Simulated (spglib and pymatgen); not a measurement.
Space group P-3m1 (No. 164); a = 4.3290 Å, b = 4.3290 Å, c = 5.6259 Å, α = 90.00°, β = 90.00°, γ = 120.00°

| atom | site | symmetry | x | y | z |
|---|---|---|---|---|---|
| Bi | 2d | 3m. | 0.3333 | 0.6667 | 0.2449 |
| Pd | 1b | -3m. | 0.0000 | 0.0000 | 0.5000 |
| Pt | 1a | -3m. | 0.0000 | 0.0000 | 0.0000 |

### Question
List all atoms of the conventional cell.

### Answer
4 atoms, in fractional coordinates:

| atom | x | y | z |
|---|---|---|---|
| Bi | 0.3333 | 0.6667 | 0.2449 |
| Bi | 0.6667 | 0.3333 | 0.7551 |
| Pd | 0.0000 | 0.0000 | 0.5000 |
| Pt | 0.0000 | 0.0000 | 0.0000 |

Structure: Materials Project mp-1227322, relaxed with DFT. Worked out with spglib and pymatgen to 0.01 Å.
